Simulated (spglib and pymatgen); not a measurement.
```yaml
crystal:
  lattice:
    - [6.20693, 0.00000, 0.00000]
    - [0.00000, 7.68985, 0.00000]
    - [0.00000, 0.00000, 13.33276]
  atoms:
    - { symbol: Cs, position: [0.75202, 0.25000, 0.91048] }
    - { symbol: Cs, position: [0.24798, 0.75000, 0.08952] }
    - { symbol: Cs, position: [0.74798, 0.75000, 0.41048] }
    - { symbol: Cs, position: [0.25202, 0.25000, 0.58952] }
    - { symbol: Ta, position: [0.46604, 0.75000, 0.77212] }
    - { symbol: Ta, position: [0.53396, 0.25000, 0.22788] }
    - { symbol: Ta, position: [0.03396, 0.25000, 0.27212] }
    - { symbol: Ta, position: [0.96604, 0.75000, 0.72788] }
    - { symbol: Se, position: [0.24535, 0.98486, 0.83448] }
    - { symbol: Se, position: [0.75465, 0.01514, 0.16552] }
    - { symbol: Se, position: [0.25465, 0.01514, 0.33448] }
    - { symbol: Se, position: [0.74535, 0.98486, 0.66552] }
    - { symbol: Se, position: [0.74535, 0.51514, 0.66552] }
    - { symbol: Se, position: [0.25465, 0.48486, 0.33448] }
    - { symbol: Se, position: [0.75465, 0.48486, 0.16552] }
    - { symbol: Se, position: [0.24535, 0.51514, 0.83448] }
    - { symbol: Se, position: [0.23132, 0.25000, 0.10005] }
    - { symbol: Se, position: [0.76868, 0.75000, 0.89995] }
    - { symbol: Se, position: [0.26868, 0.75000, 0.60005] }
    - { symbol: Se, position: [0.73132, 0.25000, 0.39995] }
```

Problem. Compute the reciprocal basis b1, b2, b3 (a_i·b_j = 2π δ_ij).

Solution. rows in 1/Å:
```
1.0123  0.0000  0.0000
0.0000  0.8171  0.0000
0.0000  0.0000  0.4713
```

Zone volume 0.3898 Å⁻³.

Problem. Reduce the Γ-centred 6×5×3 Monkhorst–Pack mesh by symmetry and time reversal: how many points are left?

Solution. 24 of 90.

Coordinates from mp-685607 of the Materials Project (computed, not measured). Analysis: spglib and pymatgen, 0.01 Å.
